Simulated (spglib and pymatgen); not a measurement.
Dy2Be2GeO7 in P-42₁m

Space group P-42₁m (No. 113); a = 7.4477 Å, b = 7.4477 Å, c = 4.8255 Å, α = 90.00°, β = 90.00°, γ = 90.00°

```tsv
atom	site	symmetry	x	y	z
Dy	4e	..m	0.3419	0.1581	0.5060
Be	4e	..m	0.6349	0.1349	0.0478
Ge	2a	-4..	0.0000	0.0000	0.0000
O	8f	1	0.0821	0.1714	0.7835
O	2c	2.mm	0.5000	0.0000	0.1874
O	4e	..m	0.1420	0.3580	0.2816
```

Do the factor-group analysis of the Γ-point phonons.

Point group -42m, 24 atoms in the primitive cell, 72 modes. Γ = 10A1 + 6A2 + 7B1 + 11B2 + 19E. Acoustic: B2 + E. IR active: 10B2 + 18E. Raman active: 10A1 + 7B1 + 10B2 + 18E. Silent: 6A2. (Labels as in phonopy's character tables, standard setting.)

The structure is the DFT-relaxed one (GGA, GGA+U or r2SCAN) of Materials Project entry mp-20778. By spglib and pymatgen, symprec 0.01 Å.
